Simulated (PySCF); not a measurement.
Gas-phase reaction: 3 C3H4 (propyne) + 4 HF ⇌ 2 C4H8 (isobutene) + CF4

Energies from PySCF, thermal terms from the rigid-rotor harmonic-oscillator model, ideal gas at 1 bar. Table values come from the NASA 1993 polynomials. † marks an energy on the PBE0/def2-TZVP geometry and frequencies; other levels use their own. MP2 freezes the core. 6-31G* has spherical d functions here. All species are closed-shell singlets. B3LYP is the form with VWN-RPA correlation. MP2 isn't extrapolated to the basis-set limit.

Levels: a) PBE/def2-SVP; b) B3LYP/6-31G*; c) PBE0/def2-QZVP†; d) MP2/def2-TZVPP†; e) HF/def2-TZVP†.

Order the levels by the distance of their ΔH°(298 K) from the table for this reaction, closest first.

d (+12 kJ), e (-37 kJ), c (-82 kJ), a (-256 kJ), b (-293 kJ)

The table gives -431 kJ. The order holds for this reaction alone, and for the 1993 entries, some of which have been revised since.
